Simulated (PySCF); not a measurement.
Gas-phase reaction: SiH + CH4 + CH3 = ethylsilane

Method: PySCF energies plus ideal-gas RRHO corrections (1 bar). † marks an energy on the PBE0/def2-TZVP geometry and frequencies; other levels use their own. MP2 freezes the core. Open shells (unrestricted): SiH (multiplicity 2), CH3 (multiplicity 2); the rest are closed-shell singlets. Spin-orbit splitting is ignored; it lowers the true energy and changes the entropy of SiH. B3LYP is the form with VWN-RPA correlation. MP2 isn't extrapolated to the basis-set limit.

MP2/def2-SVP† gives ΔH°(298 K) = -481 kJ.

### Question
What do PBE0/def2-TZVP, HF/def2-TZVP†, B3LYP/def2-TZVP† give?

### Answer
PBE0/def2-TZVP: -475 kJ; HF/def2-TZVP†: -349 kJ; B3LYP/def2-TZVP†: -443 kJ. For scale, ΔH°(298 K) is -481 kJ at this level, -486 kJ at ωB97M-V/def2-TZVP†, and runs from -586 to -345 kJ over the 20 levels computed.
